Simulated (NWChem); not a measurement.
Isomers of CH6F2N2Si, each optimised at B3LYP/6-31G* with NWChem, gas phase unless a solvent is named. Flexible species stand in one conformer each, which need not be the lowest. Pople sets run with spherical d functions. Relative energies count from the lowest isomer at each level and are electronic, without zero-point energy, on those geometries. Shieldings are non-relativistic GIAO values without spin-orbit effects.

A: NC[Si](N)(F)F
B: CN[Si](N)(F)F
C: N[SiH](N)C(F)F
D: N[Si](CF)(F)N

```tsv
quantity	A	B	C	D
relative energy, B3LYP/6-31G* (kcal/mol)	20.4	0.0	95.1	46.6
relative energy, PBE/def2-TZVP (kcal/mol)	18.5	0.0	91.0	41.9
relative energy, Hartree-Fock/def2-TZVP (kcal/mol)	24.5	0.0	101.9	47.8
orbital gap (eV), B3LYP/6-31G*	7.41	___	8.06	8.47
29Si shift against tetramethylsilane, B3LYP/6-31G* (ppm)	-21.6	___	-23.8	-24.5
```

Task: Fill in the missing entries.

Result: 
- orbital gap (eV), B3LYP/6-31G*, B: 8.12
- 29Si shift against tetramethylsilane, B3LYP/6-31G* (ppm), B: -48.2
